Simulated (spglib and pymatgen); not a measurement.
Space group R-3m, hexagonal axes (No. 166); a = 3.061 Å, b = 3.061 Å, c = 18.966 Å, α = 90.00°, β = 90.00°, γ = 120.00°

```json
[
 {"atom": "Li", "site": "3b", "symmetry": "-3m", "x": "0.0000", "y": "0.0000", "z": "0.5000"},
 {"atom": "Ag", "site": "3a", "symmetry": "-3m", "x": "0.0000", "y": "0.0000", "z": "0.0000"},
 {"atom": "F", "site": "6c", "symmetry": "3m", "x": "0.0000", "y": "0.0000", "z": "0.1102"}
]
```

Problem. How many optical modes are there at Γ, of which symmetry, and which show in IR and Raman spectra?

Solution. Point group -3m, 4 atoms in the primitive cell, 12 modes. Γ = A1g + Eg + 3A2u + 3Eu. Acoustic: A2u + Eu. IR active: 2A2u + 2Eu. Raman active: A1g + Eg. Silent: none. (Labels as in phonopy's character tables, standard setting.)

Coordinates from mp-1176792 of the Materials Project (computed, not measured). Worked out with spglib and pymatgen to 0.01 Å.
